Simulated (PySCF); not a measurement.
Gas-phase reaction: CHCl₂ + CH₂Cl₂ ⇌ C₂H₃ (vinyl) + 4 Cl

Energies from PySCF (xtb for GFN2), thermal terms from the rigid-rotor harmonic-oscillator model, ideal gas at 1 bar. † marks an energy on the PBE0/def2-TZVP geometry and frequencies; other levels use their own. 6-31G* has spherical d functions here. Open shells (unrestricted): CHCl₂ (multiplicity 2), C₂H₃ (vinyl) (multiplicity 2), Cl (multiplicity 2, electronic degeneracy 6); the rest are closed-shell singlets. GFN2 has no spin-polarisation term. Spin-orbit splitting is ignored; it lowers the true energy and changes the entropy of Cl. B3LYP is the form with VWN-RPA correlation. CHCl₂: computed as isolated molecules; such fragments, hydroxides, amides, oligomers or adducts are transient or little studied in the gas. The harmonic model lacks anharmonicity and excited electronic states, which grow with temperature; levels with a mode under 35 cm⁻¹ are left out.

ΔH° and ΔS° at 298 K: B3LYP/6-31G* 737 kJ, 355 J/K; BLYP/def2-TZVP† 744 kJ, 355 J/K; GFN2-xTB 846 kJ, 353 J/K; PBE/def2-SVP 838 kJ, 354 J/K; PBE/def2-TZVP† 852 kJ, 355 J/K.

Problem. With the heat capacities included, give log10 K (1 bar) at 600, 800, 1000, 2000, 2500 K from B3LYP/6-31G*, BLYP/def2-TZVP†, GFN2-xTB, PBE/def2-SVP, PBE/def2-TZVP†.

Solution. 
```tsv
T (K)	B3LYP/6-31G*	BLYP/def2-TZVP†	GFN2-xTB	PBE/def2-SVP	PBE/def2-TZVP†
600	-45.4	-46.1	-55.0	-54.3	-55.5
800	-29.3	-29.7	-36.5	-36.0	-36.8
1000	-19.6	-19.9	-25.4	-24.9	-25.6
2000	-0.1	-0.3	-3.1	-2.8	-3.1
2500	3.8	3.6	1.3	1.6	1.4
```
